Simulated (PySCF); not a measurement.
Gas-phase reaction: 2 PO + 2 PH₂ + 3 O₂ → 4 HPO₂

Computed with PySCF and rigid-rotor harmonic-oscillator thermochemistry at 1 bar. † marks an energy on the PBE0/def2-TZVP geometry and frequencies; other levels use their own. CCSD(T) freezes the core. 6-31G* has spherical d functions here. Open shells (unrestricted): PO (multiplicity 2, electronic degeneracy 4), PH₂ (multiplicity 2), O₂ (multiplicity 3); the rest are closed-shell singlets. Spin-orbit splitting is ignored; it lowers the true energy and changes the entropy of PO. B3LYP is the form with VWN-RPA correlation. PH₂, HPO₂: computed as isolated molecules; such fragments, hydroxides, amides, oligomers or adducts are transient or little studied in the gas. CCSD(T) isn't extrapolated to the basis-set limit; its ΔH°(298 K) is -1670.8 kJ in def2-SVP and -1969.2 kJ in def2-TZVPP. The harmonic model lacks anharmonicity and excited electronic states, which grow with temperature; levels with a mode under 35 cm⁻¹ are left out. Internal rotation in HPO₂ is treated as a harmonic vibration of one conformer, which makes the entropy rough.

| level | ΔE electronic, kJ | ΔH°(298 K), kJ | ΔS°(298 K), J/K | ΔG°(2000 K), kJ |
|---|---|---|---|---|
| B3LYP/6-31G* | -1738 | -1687 | -440 | -824 |
| B3LYP/def2-TZVP† | -1939 | -1885 | -441 | -1018 |
| CCSD(T)/def2-SVP† | -1724 | -1671 | -441 | -804 |
| HF/def2-TZVP† | -1630 | -1577 | -441 | -710 |
| PBE0/def2-TZVP | -1936 | -1882 | -441 | -1016 |
| r2SCAN/def2-TZVP† | -1931 | -1878 | -441 | -1011 |
| LDA/def2-TZVP† | -2209 | -2155 | -441 | -1289 |
ΔH° is lowest at LDA/def2-TZVP† and highest at HF/def2-TZVP†. No reference value is set beside these.
